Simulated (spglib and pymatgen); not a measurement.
This cell was written in a non-standard basis with a shifted origin.

```yaml
crystal:
  lattice:
    - [-6.66439, -16.18483, 0.00000]
    - [-6.66439, 0.00000, 4.33265]
    - [0.00000, 0.00000, -4.33265]
  atoms:
    - { symbol: As, position: [0.05894, 0.53384, 0.18670] }
    - { symbol: As, position: [0.16077, 0.95852, 0.11138] }
    - { symbol: As, position: [0.41796, 0.67482, 0.82768] }
    - { symbol: As, position: [0.55894, 0.04682, 0.19968] }
    - { symbol: As, position: [0.81613, 0.76312, 0.91598] }
    - { symbol: As, position: [0.66077, 0.41848, 0.07134] }
    - { symbol: As, position: [0.91796, 0.18780, 0.84066] }
    - { symbol: As, position: [0.31613, 0.30316, 0.95602] }
    - { symbol: Ca, position: [0.29300, 0.83359, 0.48645] }
    - { symbol: Ca, position: [0.18390, 0.44269, 0.59555] }
    - { symbol: Ca, position: [0.48845, 0.36082, 0.01368] }
    - { symbol: Ca, position: [0.98845, 0.36082, 0.51368] }
    - { symbol: Ca, position: [0.79300, 0.27895, 0.43181] }
    - { symbol: Ca, position: [0.68390, 0.88805, 0.54091] }
    - { symbol: In, position: [0.07661, 0.91182, 0.56468] }
    - { symbol: In, position: [0.40029, 0.08814, 0.24100] }
    - { symbol: In, position: [0.90029, 0.80982, 0.46268] }
    - { symbol: In, position: [0.57661, 0.63350, 0.78636] }
```

**Question.** Determine the space group and list the independent atoms.

**Answer.** Orthorhombic, point group mmm, Pearson symbol oP18; the primitive cell holds 18 atoms. Sites, in one of the equivalent choices of origin:

Space group Pnnm (No. 58); a = 6.6644 Å, b = 16.1848 Å, c = 4.3327 Å, α = β = γ = 90.00°

| atom | site | symmetry | x | y | z |
|---|---|---|---|---|---|
| Ca | 4g | ..m | 0.7227 | 0.1955 | 0.0000 |
| Ca | 2a | ..2/m | 0.0000 | 0.0000 | 0.0000 |
| In | 4g | ..m | 0.1392 | 0.5882 | 0.0000 |
| As | 4g | ..m | 0.2565 | 0.4295 | 0.0000 |
| As | 4g | ..m | 0.2300 | 0.1723 | 0.0000 |

The structure is the DFT-relaxed one (GGA, GGA+U or r2SCAN) of Materials Project entry mp-650513. Worked out with spglib and pymatgen to 0.01 Å.
